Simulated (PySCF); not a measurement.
Gas-phase reaction: Ge₂H₆ + 2 C₄H₆ (butadiene) + 6 H = 2 Ge(CH₃)₄

Computed with PySCF and rigid-rotor harmonic-oscillator thermochemistry at 1 bar. † marks an energy on the PBE0/def2-TZVP geometry and frequencies; other levels use their own. 6-31G* has spherical d functions here. Open shells (unrestricted): H (multiplicity 2); the rest are closed-shell singlets. B3LYP is the form with VWN-RPA correlation. Ge: all electrons, no relativistic terms. The harmonic model lacks anharmonicity and excited electronic states, which grow with temperature; levels with a mode under 35 cm⁻¹ are left out. Internal rotation in Ge₂H₆, C₄H₆ (butadiene), Ge(CH₃)₄ is treated as a harmonic vibration of one conformer, which makes the entropy rough.

ΔH° and ΔS° at 298 K: B3LYP/6-31G* -1839 kJ, -783 J/K; BLYP/def2-TZVP† -1757 kJ, -786 J/K; HF/6-31G* -1503 kJ, -794 J/K; HF/def2-TZVP† -1511 kJ, -786 J/K.

### Question
With the heat capacities included, give log10 K (1 bar) at 1000, 1400, 1800, 2000, 2500 K from B3LYP/6-31G*, BLYP/def2-TZVP†, HF/6-31G*, HF/def2-TZVP†.

### Answer
```json
[
 {"T (K)": "1000", "B3LYP/6-31G*": "53.8", "BLYP/def2-TZVP†": "49.5", "HF/6-31G*": "35.7", "HF/def2-TZVP†": "36.6"},
 {"T (K)": "1400", "B3LYP/6-31G*": "25.9", "BLYP/def2-TZVP†": "22.9", "HF/6-31G*": "12.8", "HF/def2-TZVP†": "13.7"},
 {"T (K)": "1800", "B3LYP/6-31G*": "10.4", "BLYP/def2-TZVP†": "8.0", "HF/6-31G*": "0.1", "HF/def2-TZVP†": "0.9"},
 {"T (K)": "2000", "B3LYP/6-31G*": "4.9", "BLYP/def2-TZVP†": "2.9", "HF/6-31G*": "-4.4", "HF/def2-TZVP†": "-3.6"},
 {"T (K)": "2500", "B3LYP/6-31G*": "-4.8", "BLYP/def2-TZVP†": "-6.4", "HF/6-31G*": "-12.4", "HF/def2-TZVP†": "-11.6"}
]
```
